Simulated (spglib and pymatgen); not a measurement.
**CaCu₃(IrO₃)₄: a form to analyse**

Space group Im-3 (No. 204); a = b = c = 7.5291 Å, α = β = γ = 90.00°

| atom | site | symmetry | x | y | z |
|---|---|---|---|---|---|
| Ca | 2a | m-3. | 0.0000 | 0.0000 | 0.0000 |
| Cu | 6b | mmm.. | 0.0000 | 0.0000 | 0.5000 |
| Ir | 8c | .-3. | 0.2500 | 0.2500 | 0.2500 |
| O | 24g | m.. | 0.0000 | 0.1691 | 0.3053 |

List the spots of the zero-order Laue zone for the beam along [1 -1 0].

one of each Friedel pair, out to 0.80 1/Å (kinematic intensities, thin crystal, no double diffraction; above 0.5 % of the strongest):

| hkl | g (1/Å) | d (Å) | I (%) |
|---|---|---|---|
| 002 | 0.266 | 3.765 | 28 |
| 220 | 0.376 | 2.662 | 100 |
| 222 | 0.460 | 2.173 | 3.8 |
| 2 2 -2 | 0.460 | 2.173 | 3.8 |
| 004 | 0.531 | 1.882 | 93 |
| 330 | 0.563 | 1.775 | 1.5 |
| 224 | 0.651 | 1.537 | 63 |
| 2 2 -4 | 0.651 | 1.537 | 63 |
| 440 | 0.751 | 1.331 | 36 |
| 334 | 0.774 | 1.291 | 1.6 |
| 3 3 -4 | 0.774 | 1.291 | 1.6 |
| 442 | 0.797 | 1.255 | 4.2 |
| 4 4 -2 | 0.797 | 1.255 | 4.2 |

Coordinates from mp-1105220 of the Materials Project (computed, not measured). Worked out with spglib and pymatgen to 0.01 Å.
